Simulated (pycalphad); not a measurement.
All values are pycalphad results on the COST 507 light-alloy database (1999) (1 atm), not direct measurements. The data set is of 1999 and partly superseded. Diffusion is slow at the low end, where real alloys seldom reach equilibrium.

Molar enthalpy of Ta-0.6Ti (at.%) in equilibrium (SER reference):

```json
[
 {"T (K)": "3500", "H (kJ/mol)": "140.07", "phases": "liquid"},
 {"T (K)": "3350", "H (kJ/mol)": "133.82", "phases": "liquid"},
 {"T (K)": "3300", "H (kJ/mol)": "131.73", "phases": "liquid"},
 {"T (K)": "3250", "H (kJ/mol)": "93.19", "phases": "bcc"},
 {"T (K)": "3200", "H (kJ/mol)": "91.02", "phases": "bcc"},
 {"T (K)": "3050", "H (kJ/mol)": "84.76", "phases": "bcc"},
 {"T (K)": "2900", "H (kJ/mol)": "78.86", "phases": "bcc"},
 {"T (K)": "2750", "H (kJ/mol)": "73.26", "phases": "bcc"},
 {"T (K)": "2600", "H (kJ/mol)": "67.92", "phases": "bcc"},
 {"T (K)": "2450", "H (kJ/mol)": "62.77", "phases": "bcc"},
 {"T (K)": "2300", "H (kJ/mol)": "57.79", "phases": "bcc"},
 {"T (K)": "2150", "H (kJ/mol)": "52.95", "phases": "bcc"},
 {"T (K)": "2000", "H (kJ/mol)": "48.24", "phases": "bcc"},
 {"T (K)": "1850", "H (kJ/mol)": "43.64", "phases": "bcc"},
 {"T (K)": "1700", "H (kJ/mol)": "39.12", "phases": "bcc"},
 {"T (K)": "1550", "H (kJ/mol)": "34.67", "phases": "bcc"},
 {"T (K)": "1400", "H (kJ/mol)": "30.28", "phases": "bcc"},
 {"T (K)": "1250", "H (kJ/mol)": "25.94", "phases": "bcc"},
 {"T (K)": "1100", "H (kJ/mol)": "21.66", "phases": "bcc"},
 {"T (K)": "950", "H (kJ/mol)": "17.45", "phases": "bcc"},
 {"T (K)": "800", "H (kJ/mol)": "13.31", "phases": "bcc"},
 {"T (K)": "650", "H (kJ/mol)": "9.26", "phases": "bcc"},
 {"T (K)": "500", "H (kJ/mol)": "5.29", "phases": "bcc"}
]
```

Cooling from 3300 K to 3250 K, across the freezing range, releases 38.5 kJ/mol, or 214 J/g. The slope is 42 J/(mol K) in the liquid and 43 J/(mol K) just below the solidus, where it includes any heat of precipitation. Liquidus 3281 K, solidus 3266 K. Changes were sought between steps of 50 K, so a narrower field can be missed.
